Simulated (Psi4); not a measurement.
C$_{2}$HN$_{2}$ (SMILES N#CC#[NH+]), charge +1, singlet, geometry from GFN2-xTB. Base run: CCSD/6-31G* (Psi4 1.11).

Here is a job for Psi4.
```
memory 2 GB

molecule mol {
1 1
N    -0.000000   -0.000000   -1.723776
C    -0.000000   -0.000000   -0.578677
C     0.000000    0.000000    0.788033
N     0.000000    0.000000    1.935128
H    -0.000000   -0.000000   -2.735602
}

set {
  basis 6-31g*
  reference rhf
}

energy('ccsd')
print_variables()
```

Variants of this job, named by their change:

| change | ΔE vs base (kcal/mol) | MP2 correlation (Eh) | basis functions |
|---|---|---|---|
| base | 0.000 | -0.57867 | 62 |
| method = cepa(1) | -4.80 | -0.57867 | 62 |
| method = ccsd(t) | ___ | -0.57867 | 62 |
| method = lccd | -9.46 | -0.57867 | 62 |
| puream = on | ___ | ___ | ___ |
| method = omp2 | -4.51 | -0.57874 | 62 |
| method = qcisd(t) | -17.82 | -0.57867 | 62 |
| cc_type = df | 0.017 | -0.57874 | 62 |
| method = scs-mp2 | 13.34 | -0.57867 | 62 |
| method = mp4 | ___ | -0.57867 | 62 |

Problem. Complete the blanks.

Solution. 
- method = ccsd(t), ΔE vs base (kcal/mol): -17.12
- puream = on, ΔE vs base (kcal/mol): 9.86
- puream = on, MP2 correlation (Eh): -0.56284
- puream = on, basis functions: 58
- method = mp4, ΔE vs base (kcal/mol): -21.56
